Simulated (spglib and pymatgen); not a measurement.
## SrPPt: one structure

This cell was written in a non-standard basis with a shifted origin.

```
SrPPt
1.0
   -2.05259     3.55519     0.00000
    0.00000     0.00000     4.52265
    2.05259     3.55519    -4.52265
P Pt Sr
1 1 1
Direct
  0.80174   0.76000   0.46120
  0.46840   0.42667   0.12787
  0.13507   0.59334   0.79453
```

### Question
Reduce this cell to its standard setting and name the space group.

### Answer
Hexagonal, point group -6m2, Pearson symbol hP3; the primitive cell holds 3 atoms. Sites, in one of the equivalent choices of origin:

Space group P-6m2 (No. 187); a = 4.1052 Å, b = 4.1052 Å, c = 4.5226 Å, α = 90.00°, β = 90.00°, γ = 120.00°

```csv
atom,site,symmetry,x,y,z
Sr,1e,-6m2,0.6667,0.3333,0.0000
P,1d,-6m2,0.3333,0.6667,0.5000
Pt,1b,-6m2,0.0000,0.0000,0.5000
```

Structure: Materials Project mp-1217967, relaxed with DFT. (spglib and pymatgen; tolerance 0.01 Å.)
